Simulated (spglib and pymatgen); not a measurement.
The cell below is in an arbitrary setting: basis, origin, orientation and order of atoms are not standard.

```
Mg3Zn
1.0
    3.06933     5.31624     0.00000
    6.13867     0.00000     4.78749
    3.06933    -5.31624     0.00000
Mg Zn
6 2
Direct
  0.42373   0.64868   0.99031
  0.93652   0.64868   0.50310
  0.93652   0.64868   0.99031
  0.09466   0.14868   0.31938
  0.09466   0.14868   0.83217
  0.60745   0.14868   0.83217
  0.43225   0.64868   0.49458
  0.59892   0.14868   0.32791
```

Reduce this cell to its standard setting and name the space group.

Hexagonal, point group 6/mmm, Pearson symbol hP8; the primitive cell holds 8 atoms. Sites, in one of the equivalent choices of origin:

Space group P6₃/mmc (No. 194); a = b = 6.1387 Å, c = 4.7875 Å, α = β = 90.00°, γ = 120.00°

```json
[
 {"atom": "Mg", "site": "6h", "symmetry": "mm2", "x": "0.3419", "y": "0.1709", "z": "0.2500"},
 {"atom": "Zn", "site": "2c", "symmetry": "-6m2", "x": "0.3333", "y": "0.6667", "z": "0.2500"}
]
```

The structure is the DFT-relaxed one (GGA, GGA+U or r2SCAN) of Materials Project entry mp-1094451. By spglib and pymatgen, symprec 0.01 Å.
